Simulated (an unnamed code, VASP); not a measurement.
# CdTe: VASP beside the unnamed code

One calculation is typed for both programs; each brings its own data sets and cutoff. How far apart do they land? The cell comes out of the VASP series on this material, whose earlier steps may have relaxed, scaled or displaced it; both programs get it as it stands.

Program: the unnamed code. Level of theory: plane waves, with VASP 6.6.1 beside it; relaxation of cell and atoms at HSE06. Results are calculated unless marked as measured.

### 1. Starting point

Symmetry: F-43m, No. 216, cubic system. The conventional cell has a = 6.565 Å, b = 6.565 Å, c = 6.565 Å, α = 90.00°, β = 90.00°, γ = 90.00°. Nearest to Te lie 4 Cd at 2.84 Å. Nearest to Cd lie 4 Te at 2.84 Å. Farther neighbours and most contacts between anions are not listed.

### 2. The unnamed code: relaxation of cell and atoms, HSE06

The unnamed code runs on its default PAW (the set named soft_2) files.

The relaxed volume is the usual yardstick between codes: its relative difference is about their pressure difference at one cell divided by the bulk modulus.

input.yaml reads:

```yaml
crystal:
  lattice:
    - [0.0, 3.2827233396, 3.2827233396]
    - [3.2827233396, 0.0, 3.2827233396]
    - [3.2827233396, 3.2827233396, 0.0]
  atoms:
    - { symbol: Te, position: [0.75, 0.75, 0.75] }
    - { symbol: Cd, position: [0.0, 0.0, 0.0] }
hamiltonian:
  xc: { exchange: pbe, correlation: pbe, exx: { coeff: 0.25, omega: 0.2 } }
  pseudopotentials: { kind: paw }
kpoints:
  mp_grid: { grid: [4, 4, 4] }
scf:
  occupations: { method: gaussian, width: 0.03 }
relax:
  f_tol: 0.01
  max_steps: 60
  cell: { stress_tol: 0.05 }
output:
  forces: true
  stress: true
```

Command:

```console
> dft run input.yaml --threads 4 --pin off --max-ram 9216MiB --backend cpu --events-out ev --progress --plain --runs-dir out
```

Numbers of over 12 decimals in the logs are rounded to 6 here.

Output:

```text
Engine: dft, aarch64-unknown-linux-gnu
Pseudopotentials: kind: paw
Pseudopotential: Te, paw, valence charge 16, recommended cutoff 420 eV (normal), Te.paw
Pseudopotential: Cd, paw, valence charge 20, recommended cutoff 420 eV (normal), Cd.paw
Functional definition: unnamed
  parameter a_1 = 0.25
  parameter omega_1 = 0.2/angstrom
  exchange = pbe_x + (-a_1)*pbe_x_sr(omega_1) + a_1*exact_x_sr(omega_1)
  correlation = pbe_c
Crystal: 2 atoms, lattice volume = 70.751 Å³
Basis set: ecut = 420 eV, 1411 PW (Γ), exchange–correlation on 64×64×64 points (8 copies of the dense FFT grid, shifted against one another)
Bands: 22, of which v1, the nominal top of the filled ones, is band 18 counted from 1 (17 counted from 0)
Symmetry: 24 space group operations
Space group: F-43m (ITA 216), of the structure as read, at distance tolerance 4.1e-5 Å
k-points: 8 of 64 (time reversal used)
Non-local potential: Te, projectors of the file, l = 0: 2, l = 1: 2, l = 2: 2, l = 3: 2
Non-local potential: Cd, projectors of the file, l = 0: 3, l = 1: 2, l = 2: 2, l = 3: 1
PAW form: soft (Blöchl's): semilocal exchange-correlation on the pseudo side does not see the compensation charge
PAW frozen core: Te, regenerated for the run's functional, and the local potential with it (the file was generated under x = pbe(κ = 0.804, μ = 0.219515), c = pbe(β = 0.066725))
PAW frozen core: Cd, regenerated for the run's functional, and the local potential with it (the file was generated under x = pbe(κ = 0.804, μ = 0.219515), c = pbe(β = 0.066725))
PAW one-centre angular grid: Te, 590 points (default); XC on 64 Gauss nodes
PAW one-centre angular grid: Cd, 590 points (default); XC on 64 Gauss nodes
Initial density: superposition of atomic densities (neutral atoms: chi_scale 0, normalization atom), corrected by the library's trained network
Initial wavefunctions: pseudopotential atomic-orbital guess
Functional: x = pbe(κ = 0.804, μ = 0.219515), c = pbe(β = 0.066725), warm-up for x = pbe(κ = 0.804, μ = 0.219515) + 0.25 (exact − pbe) at short range (hse, ω = 0.2 Å⁻¹), c = pbe(β = 0.066725)
SCF iter   1: F=—  HF=-15235.275437 eV  |F-HF|=—  |Δ(HF+E_count)|=         —  Δρ=9.36e-4  dr2=9.13e-4  ethr=1.77e-3  ⟨swp⟩=7.6  Hψ=739  notcnv=0
preconditioner: auto → none  [insulator: Δε(μ)=0.632 eV  Ē_g=11.205 eV  σ=0.030 eV  W_gap=1.00  n_scr=14 (ndim 8)  ℏωp=18.7 eV  f_vac=0.200  D(μ)=0.00/eV (n_scr^D=0)]
iter 2 solved again at ethr=3.51e-8 eV; its pass at ethr=2.54e-6 eV (dr2=1.26e-5 eV) is discarded
SCF iter   2: F=-15235.275767 eV  HF=-15235.275682 eV  |F-HF|=8.47e-5  |Δ(HF+E_count)|=   2.45e-4  Δρ=1.71e-4  dr2=1.27e-5  ethr=3.51e-8  ⟨swp⟩=3.0  Hψ=914  notcnv=0
SCF 1 stopped early in 2 iterations: F = -15235.275767 eV  dr2 = 1.27e-5
  greatest PAW one-centre occupation: 1.000 electrons in one spin orbital (limit 2), on the Cd atom at site 1 (counted from 0), in its partial waves of l = 0
Initial density: handed on by an earlier stage of this run
Initial wavefunctions: those handed on with the density
Functional: x = pbe(κ = 0.804, μ = 0.219515) + 0.25 (exact − pbe) at short range (hse, ω = 0.2 Å⁻¹), c = pbe(β = 0.066725)
Exchange kernel: α = 0.2500, screened, ω = 0.2000 Å⁻¹, Wigner–Seitz truncation, v(0) = 1121.7917 eV·Å³, q-mesh 4×4×4, nearest image of the exchange supercell L = 18.57 Å, pair-density grid 18×18×18, without the augmentation charges, whose exchange is taken in its separable form by FFT convolution over the k-point mesh (sized by the pseudopotential files, 27×27×27 at the most), smooth part of the exact exchange by density-matrix convolution
Frozen-core exchange: fock
SCF iter   1: F=—  HF=-15243.594052 eV  |F-HF|=—  |Δ(HF+E_count)|=         —  Δρ=5.57e-3  dr2=1.64e-2  ethr=3.54e-7  ⟨swp⟩=7.5  Hψ=842  notcnv=0
preconditioner: auto → none  [insulator: Δε(μ)=1.474 eV  Ē_g=13.056 eV  σ=0.030 eV  W_gap=1.00  n_scr=14 (ndim 8)  ℏωp=18.7 eV  f_vac=0.200  D(μ)=0.00/eV (n_scr^D=0)]
SCF iter   2: F=—  HF=-15243.589975 eV  |F-HF|=—  |Δ(HF+E_count)|=   4.08e-3  Δρ=1.98e-3  dr2=1.99e-3  ethr=3.54e-7  ⟨swp⟩=4.0  Hψ=604  notcnv=0
SCF iter   3: F=—  HF=-15243.597801 eV  |F-HF|=—  |Δ(HF+E_count)|=   7.83e-3  Δρ=1.43e-3  dr2=9.06e-4  ethr=3.54e-7  ⟨swp⟩=4.0  Hψ=590  notcnv=0
SCF iter   4: F=—  HF=-15243.597654 eV  |F-HF|=—  |Δ(HF+E_count)|=   1.47e-4  Δρ=3.69e-4  dr2=6.61e-5  ethr=3.54e-7  ⟨swp⟩=4.0  Hψ=445  notcnv=0
SCF iter   5: F=—  HF=-15243.597796 eV  |F-HF|=—  |Δ(HF+E_count)|=   1.41e-4  Δρ=1.31e-4  dr2=1.11e-5  ethr=1.38e-7  ⟨swp⟩=3.1  Hψ=387  notcnv=0
SCF iter   6: F=-15243.597793 eV  HF=-15243.597793 eV  |F-HF|=3.50e-8  |Δ(HF+E_count)|=   2.83e-6  Δρ=1.89e-5  dr2=1.32e-6  ethr=2.75e-8  ⟨swp⟩=3.0  Hψ=388  notcnv=0
SCF 2 stopped early in 6 iterations: F = -15243.597793 eV  dr2 = 1.32e-6
  greatest PAW one-centre occupation: 1.000 electrons in one spin orbital (limit 2), on the Cd atom at site 1 (counted from 0), in its partial waves of l = 1
hybrid outer 1: dexx = +9.064e-3 eV, tail = 7.19e-5 eV
[...]
SCF iter   3: F=—  HF=-15243.597931 eV  |F-HF|=—  |Δ(HF+E_count)|=   5.12e-8  Δρ=4.74e-6  dr2=3.12e-8  ethr=4.52e-10  ⟨swp⟩=3.1  Hψ=393  notcnv=0
SCF iter   4: F=—  HF=-15243.597932 eV  |F-HF|=—  |Δ(HF+E_count)|=   1.83e-7  Δρ=2.91e-6  dr2=1.20e-8  ethr=1.39e-11  ⟨swp⟩=4.1  Hψ=547  notcnv=0
SCF iter   5: F=-15243.597932 eV  HF=-15243.597932 eV  |F-HF|=6.00e-11  |Δ(HF+E_count)|=   4.75e-9  Δρ=5.15e-7  dr2=2.47e-10  ethr=1.39e-11  ⟨swp⟩=4.0  Hψ=421  notcnv=0
SCF 3 stopped early in 5 iterations: F = -15243.597932 eV  dr2 = 2.47e-10
hybrid outer 2: dexx = +3.564e-7 eV, tail = 2.45e-8 eV, Δε = 2.23e-3 eV (about 7.16e-5 eV left of the loop's levels)
Exchange kernel: α = 0.2500, screened, ω = 0.2000 Å⁻¹, Wigner–Seitz truncation, v(0) = 1121.7917 eV·Å³, q-mesh 4×4×4, nearest image of the exchange supercell L = 18.57 Å, pair-density grid 18×18×18, without the augmentation charges, whose exchange is taken in its separable form by FFT convolution over the k-point mesh (sized by the pseudopotential files, 27×27×27 at the most), smooth part of the exact exchange by density-matrix convolution
Frozen-core exchange: fock
SCF iter   1: F=—  HF=-15243.597932 eV  |F-HF|=—  |Δ(HF+E_count)|=         —  Δρ=1.53e-6  dr2=1.18e-9  ethr=3.40e-10  ⟨swp⟩=6.6  Hψ=468  notcnv=0
SCF iter   2: F=—  HF=-15243.597932 eV  |F-HF|=—  |Δ(HF+E_count)|=  1.62e-10  Δρ=2.00e-7  dr2=5.04e-11  ethr=2.70e-12  ⟨swp⟩=3.8  Hψ=407  notcnv=0
SCF iter   3: F=-15243.597932 eV  HF=-15243.597932 eV  |F-HF|=7.28e-12  |Δ(HF+E_count)|=  3.51e-10  Δρ=1.03e-7  dr2=8.07e-12  ethr=1.03e-12 (applied; sched 1.00e-12)  ⟨swp⟩=3.0  Hψ=353  notcnv=0
SCF 4 converged in 3 iterations: F = -15243.597932 eV  dr2 = 8.07e-12
  Residual-converged pass: ⟨swp⟩=4.9  Hψ=578  notcnv=0  max |occ|·‖R‖ = 9.4e-9 eV (tolerance 1.0e-8 eV)  dr2=8.53e-12  dr2_onsite=7.87e-13  max |Δocc| = 1.6e-293
hybrid outer 3: dexx = +5.083e-10 eV, tail = 2.99e-11 eV, Δε = 1.47e-4 eV (about 7.61e-6 eV left of the loop's levels)
relax step   1: F+E_penalty+E_count = -15243.59793173 eV  Δ(F+E_penalty+E_count) = +0.000e0 eV  max|allowed force component| = 7.864e-17 eV/Å  Δτ_max = 0.0000 Å  P = +0.132 GPa  Ω = 70.751 Å³  (16 SCF iters, accepted)
[...]
relax step   2: F+E_penalty+E_count = -15243.59782849 eV  Δ(F+E_penalty+E_count) = +1.032e-4 eV  max|allowed force component| = 2.486e-17 eV/Å  Δτ_max = 0.0000 Å  P = -0.055 GPa  Ω = 71.086 Å³  energy of the carried Pulay correction = -1.823e-4 eV  (12 SCF iters, accepted)
[...]
relax step   3: F+E_penalty+E_count = -15243.59789983 eV  Δ(F+E_penalty+E_count) = -7.135e-5 eV  max|allowed force component| = 3.744e-17 eV/Å  Δτ_max = 0.0000 Å  P = -0.000 GPa  Ω = 70.987 Å³  energy of the carried Pulay correction = -1.282e-4 eV  (12 SCF iters, accepted)
[...]
relax step   4: F+E_penalty+E_count = -15243.59800837 eV  Δ(F+E_penalty+E_count) = -1.085e-4 eV  max|allowed force component| = 2.862e-17 eV/Å  Δτ_max = 0.0000 Å  P = -0.001 GPa  Ω = 70.987 Å³  stress off target by 7.40e-4 GPa  SCF on the basis re-selected at this cell (its energy is not comparable with the rows above)  (7 SCF iters)
basis re-selected at this cell: Δ(F+E_penalty+E_count) = -1.085e-4 eV, ΔP = -0.001 GPa vs the last step (what re-selecting the basis moved, of the pressure what is left beyond the Pulay correction that the steps carried, after the strain that the cell walked since its last selection, with what the two solves' SCF thresholds leave and, on support functions, any second-order correction that the steps lacked; it is no m [...]
hybrid SCF converged: 2 outer / 7 inner (+0 warm-up), last move |dexx| = 4.66e-12 eV, tail = 1.44e-12 eV
Stability not checked: this state was not tested for a lower state beside it, because the functional holds exact exchange (a hybrid, or Hartree-Fock), whose exchange loop this test does not read (fock_operator; see scf.lower_state_search)
Free energy (F): -15243.598008 eV
Frozen-core exchange: fock
Harris-Foulkes:  -15243.598008 eV  (|F-HF|=3.64e-12)
Internal energy: -15243.598008 eV  (E = F + TS)
E sigma→0 (E₀):  -15243.598008 eV
Fermi energy:    7.158842 eV
--- Per-component energies (eV) ---
  E_band       = -896.834973
  E_kinetic    = 685.694359
  E_local      = -5514.178868  (includes V_loc(G=0)·N_el)
  E_nonlocal   = -277.115227
  E_hartree    = 2776.058353
  E_xc         = -240.484394
  E_vxc        = -258.455421  (∫ρ·V_xc dr)
  E_exx        = -133.998805  (= α·E_x^exact, valence–valence)
  E_paw        = -8681.956632  (= ΣΔE_a)
  E_vpaw       = -816.898690  (= ΣTr[D̂ρ^β])
  E_aug_tail   = -0.000184  (compensation charges beyond the density's cutoff)
  E_ewald      = -3856.834123
  E_core_change = -0.782487  (= ΣΔE_core)
  E_smearing   = -0.000000  (= −TS)
  E_closure    = -0.000001  (closes the sum)
  Σ components = -15243.598008   (vs F -15243.598008, Δ=1.82e-12)
--- Forces (eV/Å), atoms counted from 1 ---
  atom   1  Te    -0.00000000    -0.00000000    -0.00000000
  atom   2  Cd    -0.00000000     0.00000000     0.00000000
  max |Σ_I F_I| component: 4.92e-17 eV/Å
--- Stress (GPa, compression-positive) ---
       -0.000740      -0.000000      -0.000000
       -0.000000      -0.000740       0.000000
       -0.000000       0.000000      -0.000740
  P = ⅓ Tr σ = -0.0007 GPa (-0.007 kbar)
--- Band table (eV; the first three rows and the last of 8) ---
  k-point 0: bands = [... 14 lower, -2.8988, 6.3966, 6.3966, 6.3966, 7.9204, 11.9024]
  k-point 1: bands = [... 14 lower, -2.8993, 3.6699, 5.9787, 5.9787, 9.1729, 12.4573]
  k-point 2: bands = [... 14 lower, -2.4737, 1.9114, 5.6319, 5.6319, 9.0165, 12.4776]
  k-point 7: bands = [... 14 lower, -2.2296, 2.1656, 4.0682, 4.2467, 11.5092, 11.8434]
  guard bands above this table: 2 of the run's 22 bands. The solve was not asked for them (output.publish_guard_bands: true or output.eigenvalues: true publishes all)
--- Relaxed structure (3 steps of the walk, 3 accepted, 1 SCFs on fresh bases) ---
  F+E_penalty+E_count = -15243.59800837 eV   max|allowed force component| = 2.862e-17 eV/Å   (the final SCF, on the basis selected at the relaxed cell)
  cell:  # Å, volume = 70.9867 Å³
    - [0, 3.286363, 3.286363]
    - [3.286363, 0, 3.286363]
    - [3.286363, 3.286363, 0]
  atoms:
    - { symbol: Te, position: [0.750000, 0.750000, 0.750000] }
    - { symbol: Cd, position: [0, 0, 0] }
```

Elapsed: 26 s, on 4 threads of Arm Neoverse V1, shared host; peak memory 0.94 GiB.

### 3. VASP: relaxation of cell and atoms, HSE06

The same cell, functional, mesh and smearing now go to VASP, with its own data sets and cutoff.

Lines of VASP's logs that name or quote its potential files are left out.

INCAR reads:

```
SYSTEM = CdTe
PREC = Accurate
ENCUT = 450
EDIFF = 1E-06
NELM = 100
ISMEAR = 0
SIGMA = 0.03
LREAL = .FALSE.
ALGO = Normal
LHFCALC = .TRUE.
AEXX = 0.25
GGA = PE
HFSCREEN = 0.2
LASPH = .TRUE.
NBANDS = 15
PRECFOCK = Fast
LORBIT = 11
LWAVE = .FALSE.
LCHARG = .FALSE.
KPAR = 2
IBRION = 2
NSW = 50
ISIF = 3
EDIFFG = -0.01
```

POSCAR reads:

```
CdTe
1.0
    0.0000000000      3.2827233396      3.2827233396
    3.2827233396      0.0000000000      3.2827233396
    3.2827233396      3.2827233396      0.0000000000
Te Cd
1 1
Direct
    0.7500000000      0.7500000000      0.7500000000
    0.0000000000      0.0000000000      0.0000000000
```

KPOINTS reads:

```
Automatic mesh
0
Gamma
4 4 4
0 0 0
```

The projector-augmented-wave data sets are Te and Cd (PBE family, release 64).

Command:

```console
> mpirun -np 2 vasp_std
```

Output:

```text
[banner, memory and clock lines left out]
running    2 mpi-ranks, on    1 nodes
 distrk:  each k-point on    1 cores,    2 groups
 distr:  one band on    1 cores,    1 groups

 POSCAR found type information on POSCAR TeCd
 POSCAR found :  2 types and       2 ions
 LDA part: xc-table for (Slater+PW92), standard interpolation
 found WAVECAR, reading the header
 POSCAR, INCAR and KPOINTS ok, starting setup
 FFT: planning ... GRIDC
 FFT: planning ... GRID_SOFT
 FFT: planning ... GRID
 reading WAVECAR
 the WAVECAR file was read successfully
 initial charge from wavefunction
 entering main loop
       N       E                     dE             d eps       ncg     rms          rms(c)
DAV:   1    -0.601079284130E+01   -0.60108E+01   -0.13481E+00   240   0.977E+00    0.949E+00
DAV:   2    -0.601495976385E+01   -0.41669E-02   -0.72007E-02   268   0.320E+00    0.625E+00
DAV:   3    -0.601259135004E+01    0.23684E-02   -0.72505E-03   282   0.100E+00    0.384E+00
DAV:   4    -0.601207728034E+01    0.51407E-03   -0.86827E-04   275   0.269E-01    0.230E+00
DAV:   5    -0.601197535831E+01    0.10192E-03   -0.18209E-04   275   0.974E-02    0.140E+00
DAV:   6    -0.601195846454E+01    0.16894E-04   -0.33765E-05   261   0.434E-02    0.846E-01
DAV:   7    -0.601195519076E+01    0.32738E-05   -0.43784E-06   261   0.175E-02    0.506E-01
DAV:   8    -0.601195600650E+01   -0.81574E-06   -0.15531E-06   245   0.101E-02
   1 F= -.60119560E+01 E0= -.60119560E+01  d E =-.601196E+01
 curvature:   0.00 expect dE= 0.000E+00 dE for cont linesearch  0.000E+00
 trial: gam= 0.00000 g(F)=  0.460E-43 g(S)=  0.254E-06 ort = 0.000E+00 (trialstep = 0.100E+01)
 search vector abs. value=  0.254E-06
 reached required accuracy - stopping structural energy minimisation
```

OUTCAR, selected parts (step 3):

```text
ion  position               nearest neighbor table
   1  0.750  0.750  0.750-   2 2.84   2 2.84   2 2.84   2 2.84
   2  0.000  0.000  0.000-   1 2.84   1 2.84   1 2.84   1 2.84

  LATTYP: Found a face centered cubic cell.
 ALAT       =     6.5654466792

 Subroutine GETGRP returns: Found 24 space group operations
 (whereof 24 operations were pure point group operations)

The static configuration has the point symmetry T_d .

 Found      8 irreducible k-points:

   k-points           NKPTS =      8   k-points in BZ     NKDIM =     64   number of bands    NBANDS=     15

   dimension x,y,z NGX =    32 NGY =   32 NGZ =   32
   dimension x,y,z NGXF=    64 NGYF=   64 NGZF=   64

   ENCUT  =  450.0 eV  33.07 Ry    5.75 a.u.   8.03  8.03  8.03*2*pi/ulx,y,z

   NELECT =      18.0000    total number of electrons

 k-points in reciprocal lattice and weights: Automatic mesh
   0.00000000  0.00000000  0.00000000       0.016
   0.25000000  0.00000000  0.00000000       0.125
   0.50000000  0.00000000  0.00000000       0.062
   0.25000000  0.25000000  0.00000000       0.094
   0.50000000  0.25000000  0.00000000       0.375
  -0.25000000  0.25000000  0.00000000       0.188
   0.50000000  0.50000000  0.00000000       0.047
  -0.25000000  0.50000000  0.25000000       0.094

  exchange ACFDT corr.  =         0.00000000  see jH, gK, PRB 81, 115126

 average (electrostatic) potential at core
       1 -87.7144       2 -32.9082

 E-fermi :   1.7007

 k-point     1 :       0.0000    0.0000    0.0000
  band No.  band energies     occupation
    ...
      5      -7.7608      2.00000
      6      -7.7608      2.00000
      7       1.4967      2.00000
      8       1.4967      2.00000
      9       1.4967      2.00000
     10       2.9490      0.00000
     11       7.0057      0.00000
     12       7.0057      0.00000
     13       7.0057      0.00000
     14       9.9495      0.00000
    ...

 k-point     2 :       0.2500    0.0000    0.0000
  band No.  band energies     occupation
    ...
      5      -7.7614      2.00000
      6      -7.7614      2.00000
      7      -1.2522      2.00000
      8       1.0756      2.00000
      9       1.0756      2.00000
     10       4.2377      0.00000
     11       7.5615      0.00000
     12       7.5615      0.00000
     13       7.6870      0.00000
     14      10.7435      0.00000
    ...

 k-point     3 :       0.5000    0.0000    0.0000
  band No.  band energies     occupation
    ...
      5      -7.7544      2.00000
      6      -7.3435      2.00000
      7      -3.0120      2.00000
      8       0.7265      2.00000
      9       0.7265      2.00000
     10       4.0887      0.00000
     11       7.5776      0.00000
     12       7.5776      0.00000
     13       9.4539      0.00000
     14      11.1073      0.00000
    ...

  Total        0.0018727      0.0018727      0.0018727     -0.0000000      0.0000000      0.0000000
  in kB        0.0424070      0.0424070      0.0424070     -0.0000000      0.0000000      0.0000000
  external PRESSURE =       0.0424070 kB  Pullay stress =       0.0000000 kB

  energy-cutoff  :      450.00
  volume of cell :       70.75
      direct lattice vectors                 reciprocal lattice vectors
     0.000000000  3.282723340  3.282723340    -0.152312561  0.152312561  0.152312561
     3.282723340  0.000000000  3.282723340     0.152312561 -0.152312561  0.152312561
     3.282723340  3.282723340  0.000000000     0.152312561  0.152312561 -0.152312561

 POSITION                                       TOTAL-FORCE (eV/Angst)
 -----------------------------------------------------------------------------------
      4.92409      4.92409      4.92409         0.000000     -0.000000      0.000000
      0.00000      0.00000      0.00000        -0.000000      0.000000     -0.000000
 -----------------------------------------------------------------------------------
    total drift:                                0.000016      0.000001      0.000015

  FREE ENERGIE OF THE ION-ELECTRON SYSTEM (eV)
  ---------------------------------------------------
  free  energy   TOTEN  =        -6.0119560065 eV

  energy  without entropy=       -6.0119560065  energy(sigma->0) =       -6.01195601

 reached required accuracy - stopping structural energy minimisation

 total charge
# of ion       s       p       d       tot
------------------------------------------
    1        1.305   2.222   0.017   3.545
    2        0.429   0.292   9.577  10.299
--------------------------------------------------
tot          1.735   2.514   9.594  13.843

[... 3 further parts left out ...]
```

### 4. Comparison

Known differences besides the PAW data sets themselves: exact exchange at q = 0 is treated differently, which shows on coarse meshes; VASP keeps PBE cores, the unnamed code makes them for the functional; both relaxations stop at a tolerance, which leaves soft axes loose, and VASP keeps its plane-wave basis; the data sets hold 36 valence electrons in the unnamed code (default PAW (the set named soft_2) files) and 18 in VASP; the cutoff is 420 eV in the unnamed code and 450 eV in VASP; the unnamed code adds a Pulay correction to the stress that steers its cell, VASP none; VASP takes a coarser grid for exact exchange (PRECFOCK = Fast). Total energies have different zeros and are not compared.

Both answers:

```
                                         quantity  unnamed  VASP  difference
                                      volume (Å³)   70.99  70.75     +0.33 %
edge a after relaxation, in the typed setting (Å)   4.648  4.643     +0.11 %
```

The walks stopped with 0.00 GPa left in the unnamed code and 0.00 GPa in VASP; each walk ends within a tolerance, so the volume difference is uncertain by about these residues over the bulk modulus, most in soft cells.

### 5. Outcome

```yaml
difference_in_volume_relaxation_of_cell_and_atoms_hse06: 0.33 %
```

In words: The difference in volume is 0.33 % (relaxation of cell and atoms, HSE06), within the 1.2 % picked in this series as the mark of a large difference, as far as the stopping tolerances let one tell. How closely two codes agree says nothing of how well the functional describes the real material.

[Lines on the potential files, build, host, timing and source positions are cut from VASP's logs without a mark.]

[Logs are printed without paths, hosts, clocks, repeated set-up lines and the standing remarks that a program may print on its own settings, such as how far it seeks lower states.]

[Hosts, paths, dates, database ids (printed as entryN), source tags and the programs' standing remarks are cut or masked in the printed files.]
